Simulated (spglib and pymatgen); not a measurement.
```yaml
crystal:
  lattice:
    - [3.89871, 0.00000, 0.00000]
    - [0.00000, 3.89871, 0.00000]
    - [0.00000, 0.00000, 9.28696]
  atoms:
    - { symbol: Er, position: [0.00000, 0.00000, 0.00000] }
    - { symbol: Bi, position: [0.50000, 0.50000, 0.73149] }
    - { symbol: Bi, position: [0.50000, 0.50000, 0.26851] }
    - { symbol: Br, position: [0.00000, 0.00000, 0.50000] }
    - { symbol: O, position: [0.50000, 0.00000, 0.85297] }
    - { symbol: O, position: [0.50000, 0.00000, 0.14703] }
    - { symbol: O, position: [0.00000, 0.50000, 0.85297] }
    - { symbol: O, position: [0.00000, 0.50000, 0.14703] }
```

Problem. Compute the reciprocal basis b1, b2, b3 (a_i·b_j = 2π δ_ij).

Solution. rows in 1/Å:
```
1.6116  0.0000  0.0000
0.0000  1.6116  0.0000
0.0000  0.0000  0.6766
```

Zone volume 1.757 Å⁻³.

Problem. How many irreducible k-points remain of a Γ-centred 6×6×4 mesh, with time reversal?

Solution. 30 of 144.

Structure: Materials Project mp-546621, relaxed with DFT. Analysis: spglib and pymatgen, 0.01 Å.
